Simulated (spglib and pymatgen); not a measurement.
```yaml
crystal:
  lattice:
    - [2.96647, -5.20819, 0.00000]
    - [2.96647, 5.20819, 0.00000]
    - [0.00000, 0.00000, 10.46121]
  atoms:
    - { symbol: Eu, position: [0.50000, 0.50000, 0.25000] }
    - { symbol: Eu, position: [0.50000, 0.50000, 0.75000] }
    - { symbol: Al, position: [0.76203, 0.24023, 0.00000] }
    - { symbol: Al, position: [0.23797, 0.75977, 0.00000] }
    - { symbol: Al, position: [0.24023, 0.76203, 0.50000] }
    - { symbol: Al, position: [0.75977, 0.23797, 0.50000] }
    - { symbol: S, position: [0.35401, 0.17947, 0.00000] }
    - { symbol: S, position: [0.64599, 0.82053, 0.00000] }
    - { symbol: S, position: [0.17947, 0.35401, 0.50000] }
    - { symbol: S, position: [0.82053, 0.64599, 0.50000] }
    - { symbol: S, position: [0.50000, 0.00000, 0.33682] }
    - { symbol: S, position: [0.50000, 0.00000, 0.66318] }
    - { symbol: S, position: [0.00000, 0.50000, 0.16318] }
    - { symbol: S, position: [0.00000, 0.50000, 0.83682] }
```

### Question
Compute the reciprocal basis b1, b2, b3 (a_i·b_j = 2π δ_ij).

### Answer
rows in 1/Å:
```
 1.0590  -0.6032   0.0000
 1.0590   0.6032   0.0000
 0.0000   0.0000   0.6006
```

Zone volume 0.7674 Å⁻³.

### Question
How many irreducible k-points remain of a Γ-centred 6×6×4 mesh, with time reversal?

### Answer
39 of 144.

Structure: Materials Project mp-1103889, relaxed with DFT. Analysis: spglib and pymatgen, 0.01 Å.
